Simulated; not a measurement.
A set of related cells and their band gap.

Cell A: TiO2 (rutile, P4₂/mnm), 6 atoms in the cell; spin state with PBE: run without spin, k-point mesh 12×8×8 on the run's own vectors.
```
TiO2
1.0
    0.00000     0.00000     2.96369
    4.64354     0.00000     0.00000
    0.00000     4.64354     0.00000
Ti O
2 4
Direct
  0.00000   0.00000   0.00000
  0.50000   0.50000   0.50000
  0.00000   0.30512   0.30512
  0.00000   0.69488   0.69488
  0.50000   0.19488   0.80512
  0.50000   0.80512   0.19488
```

Cell B: TiO2 (anatase, I4₁/amd), 6 atoms in the cell; spin state with PBE: run without spin, k-point mesh 10×10×10 on the run's own vectors.
```
TiO2
1.0
    0.00000    -3.79866     0.00000
    3.79866     0.00000     0.00000
   -1.89933     1.89933     4.85092
Ti O
2 4
Direct
  0.75000   0.25000   0.50000
  0.00000   0.00000   0.00000
  0.54358   0.04358   0.08716
  0.79358   0.79358   0.58716
  0.20642   0.20642   0.41284
  0.95642   0.45642   0.91284
```

Cell C: SnO2 (rutile, P4₂/mnm), 6 atoms in the cell, k-point mesh 10×8×8 on the run's own vectors.
```xyz
6
Lattice="0.0000 0.0000 3.2380 4.8274 0.0000 0.0000 0.0000 4.8274 0.0000" Properties=species:S:1:pos:R:3 pbc="T T T"
Sn     0.0000     0.0000     0.0000
Sn     2.4137     2.4137     1.6190
O      1.4801     1.4801     0.0000
O      3.3473     3.3473     0.0000
O      0.9336     3.8938     1.6190
O      3.8938     0.9336     1.6190
```

Cell D: SnO2 (anatase, I4₁/amd), 6 atoms in the cell; this is a structure built by hand that this text hasn't matched to a measured one, k-point mesh 10×10×10 on the run's own vectors.
```yaml
crystal:
  lattice:
    - [0.00000, -4.05275, 0.00000]
    - [4.05275, 0.00000, 0.00000]
    - [-2.02638, 2.02638, 5.17992]
  atoms:
    - { symbol: Sn, position: [0.75000, 0.25000, 0.50000] }
    - { symbol: Sn, position: [0.00000, 0.00000, 0.00000] }
    - { symbol: O, position: [0.95242, 0.45242, 0.90484] }
    - { symbol: O, position: [0.20242, 0.20242, 0.40484] }
    - { symbol: O, position: [0.79758, 0.79758, 0.59516] }
    - { symbol: O, position: [0.54758, 0.04758, 0.09516] }
```

Computed with an electronic-structure code (plane waves, PAW), its PAW set soft_1, cutoff 500 eV. The structures are at rest with PBE; other levels are single points on them. Neutral cells; Fermi-Dirac smearing of at most 0.05 eV in the solids, energies taken to zero width. The lattices are those relaxed with PBE, so at other levels the solids can be strained. No structure search was made; lower ones may exist. Spin-orbit coupling is left out. A dispersion term ran beside these levels; it doesn't touch the electrons. Gaps are highest filled to lowest empty Kohn-Sham level on the run's k-point mesh, states of defects and surfaces included; edges off the mesh make the true gap smaller, and under 0.08 eV counts as none; a gap is called direct where the least direct separation is within 0.02 eV of it.

Task: What does r2SCAN give for the band gap of each cell (eV)?

Result: 
```csv
cell,r2SCAN
A,2.19 (direct)
B,2.52 (indirect)
C,1.34 (direct)
D,1.95 (indirect)
```

With r2SCAN the value is lowest for C and highest for B.

The program is a quantum-chemistry and plane-wave code.
